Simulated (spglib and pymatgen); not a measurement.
Simulated powder pattern, Cu Kα1, λ = 1.54056 Å (kinematic, ideal powder, no thermal factors, no anomalous dispersion; the 14 strongest lines at most, above 1 %, up to 2θ = 90°):

```json
[
 {"2θ (°)": "17.89", "I/Imax (%)": "29"},
 {"2θ (°)": "20.25", "I/Imax (%)": "27"},
 {"2θ (°)": "25.62", "I/Imax (%)": "54"},
 {"2θ (°)": "27.19", "I/Imax (%)": "100"},
 {"2θ (°)": "29.42", "I/Imax (%)": "57"},
 {"2θ (°)": "29.69", "I/Imax (%)": "27"},
 {"2θ (°)": "32.99", "I/Imax (%)": "17"},
 {"2θ (°)": "35.19", "I/Imax (%)": "17"},
 {"2θ (°)": "39.95", "I/Imax (%)": "15"},
 {"2θ (°)": "43.27", "I/Imax (%)": "26"},
 {"2θ (°)": "45.82", "I/Imax (%)": "22"},
 {"2θ (°)": "46.14", "I/Imax (%)": "16"},
 {"2θ (°)": "49.28", "I/Imax (%)": "19"},
 {"2θ (°)": "49.29", "I/Imax (%)": "16"}
]
```

Problem. Which structure gives this pattern?
(A) PbSO3, Pnma (No. 62), a = 8.0540 Å, b = 5.5703 Å, c = 6.9071 Å, α = β = γ = 90.00°
(B) Ta2CrO6, P4₂/mnm (No. 136), a = b = 4.6986 Å, c = 9.1297 Å, α = β = γ = 90.00°
(C) PbCO3, P2₁/c (No. 14), a = 5.2602 Å, b = 8.5654 Å, c = 6.2813 Å, α = γ = 90.00°, β = 90.08°
(D) CrPbO4, P2₁/c (No. 14), a = 6.8069 Å, b = 7.4335 Å, c = 8.7172 Å, α = γ = 90.00°, β = 127.15°

Solution. D, CrPbO4, P2₁/c (No. 14), a = 6.8069 Å, b = 7.4335 Å, c = 8.7172 Å, α = γ = 90.00°, β = 127.15°

Other candidates: PbSO3, DFT-relaxed, Materials Project mp-20507; Ta2CrO6, DFT-relaxed, Materials Project mp-21512; PbCO3, DFT-relaxed, Materials Project mp-1105697.

Coordinates from mp-19146 of the Materials Project (computed, not measured). (spglib and pymatgen; tolerance 0.01 Å.)
